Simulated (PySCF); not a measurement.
Ligand exchange on a metal centre used in film growth or etching (Zr OH-NH2). Isolated molecules, 0 K electronic values unless said otherwise. One relaxed conformer stands for each flexible species; it need not be the lowest.

These are PySCF with B3LYP-D3(BJ)/def2-TZVP // PBE-D3(BJ)/def2-SVP values and carry that method's errors. B3LYP has the VWN-RPA correlation part, as in Gaussian. 

```
species                                      coordination number  mean distance from the central atom to its bonded neighbours (Å)
-------------------------------------------  -------------------  ----------------------------------------------------------------
0 of 4 OH replaced by NH2                                      4                                                             1.939
1 of 4 OH replaced by NH2                                      4                                                             1.975
2 of 4 OH replaced by NH2 ([Zr(OH)2(NH2)2])                    4                                                             2.004
3 of 4 OH replaced by NH2 ([Zr(OH)(NH2)3])                     4                                                             2.030
4 of 4 OH replaced by NH2 ([Zr(NH2)4])                         4                                                             2.059
```
